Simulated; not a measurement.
**Σ3 (111) [1-10] symmetric tilt (twin orientation) across zinc blende crystals**

Method: PBE (plane waves to 420 eV, PAW).

Bicrystals with two boundaries some 10 Å apart, atoms and the length along the normal relaxed, lowest of one or two starts chosen by a machine-learned potential; each energy is an upper bound, since the start may be metastable, and small differences lie within the k-point error.

Spin-orbit coupling is left out.

```
material                                     boundary energy (J/m²)
-------------------------------------------  ----------------------
GaSb (zinc blende)                                            0.037
ZnS (zinc blende)                                            0.0074
InAs (zinc blende)                                            0.025
AlN (zinc blende, the less common polytype)                       …
GaP (zinc blende)                                             0.022
BAs (zinc blende)                                             0.012
BP (zinc blende)                                             0.0097
SiC (zinc blende, 3C)                                       -0.0080
CdTe (zinc blende)                                                …
```

Task: Some entries are withheld; supply them.

Result: 
- AlN (zinc blende, the less common polytype), boundary energy (J/m²): -0.075
- CdTe (zinc blende), boundary energy (J/m²): 0.011
